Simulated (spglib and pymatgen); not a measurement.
CsTl3O5 structure problem

The cell below is in an arbitrary setting: basis, origin, orientation and order of atoms are not standard.

```cif
data_Cs4O20Tl12
_chemical_formula_sum 'Cs4 O20 Tl12'
_space_group_name_H-M_alt 'P 1'
_space_group_IT_number 1
_cell_length_a 17.69453
_cell_length_b 20.45562
_cell_length_c 20.14984
_cell_angle_alpha 61.710
_cell_angle_beta 147.493
_cell_angle_gamma 149.885
loop_
_space_group_symop_operation_xyz
  'x, y, z'
loop_
_atom_site_label
_atom_site_type_symbol
_atom_site_fract_x
_atom_site_fract_y
_atom_site_fract_z
_atom_site_occupancy
Cs1 Cs 0.64323 0.22445 0.60353 1
Cs2 Cs 0.69043 0.77165 0.60353 1
Cs3 Cs 0.39503 0.97625 0.85533 1
Cs4 Cs 0.44223 0.52345 0.85533 1
O1 O 0.04653 0.62775 0.76803 1
O2 O 0.21813 0.29935 0.20783 1
O3 O 0.22463 0.30585 0.42593 1
O4 O 0.94803 0.52925 0.90463 1
O5 O 0.03893 0.12015 0.69083 1
O6 O 0.75383 0.33505 0.42593 1
O7 O 0.65743 0.73865 0.36333 1
O8 O 0.88963 0.97085 0.09553 1
O9 O 0.86733 0.44855 0.25103 1
O10 O 0.98783 0.06905 0.90463 1
O11 O 0.76133 0.84255 0.25103 1
O12 O 0.33163 0.41285 0.03293 1
O13 O 0.19583 0.77705 0.36333 1
O14 O 0.09763 0.67885 0.55423 1
O15 O 0.32413 0.90535 0.20783 1
O16 O 0.86083 0.44205 0.03293 1
O17 O 0.42803 0.00925 0.09553 1
O18 O 0.13743 0.21865 0.55423 1
O19 O 0.61613 0.69735 0.76803 1
O20 O 0.46933 0.05055 0.69083 1
Tl1 Tl 0.08143 0.66265 0.13983 1
Tl2 Tl 0.39633 0.47755 0.66073 1
Tl3 Tl 0.76063 0.34185 0.31903 1
Tl4 Tl 0.68913 0.27035 0.79813 1
Tl5 Tl 0.32483 0.40605 0.13983 1
Tl6 Tl 0.20283 0.78405 0.99153 1
Tl7 Tl 0.00403 0.08525 0.31903 1
Tl8 Tl 0.03373 0.11495 0.79813 1
Tl9 Tl 0.90683 0.98805 0.99153 1
Tl10 Tl 0.05173 0.63295 0.66073 1
Tl11 Tl 0.17863 0.75985 0.46733 1
Tl12 Tl 0.88263 0.96385 0.46733 1
```

Question: Reduce this cell to its standard setting and name the space group.

Answer: Orthorhombic, point group mmm, Pearson symbol oP36; the primitive cell holds 36 atoms. Sites, in one of the equivalent choices of origin:

Space group Pnma (No. 62); a = 10.263 Å, b = 3.524 Å, c = 17.340 Å, α = 90.00°, β = 90.00°, γ = 90.00°

```tsv
atom	site	symmetry	x	y	z
Cs	4c	.m.	0.0236	0.2500	0.1241
Tl	4c	.m.	0.1723	0.2500	0.3187
Tl	4c	.m.	0.1480	0.7500	0.4879
Tl	4c	.m.	0.1217	0.2500	0.6604
O	4c	.m.	0.0199	0.2500	0.4252
O	4c	.m.	0.2354	0.2500	0.5535
O	4c	.m.	0.2848	0.2500	0.2114
O	4c	.m.	0.2308	0.2500	0.8839
O	4c	.m.	0.0530	0.7500	0.2716
```

Structure: Materials Project mp-1213568, relaxed with DFT. (spglib and pymatgen; tolerance 0.01 Å.)
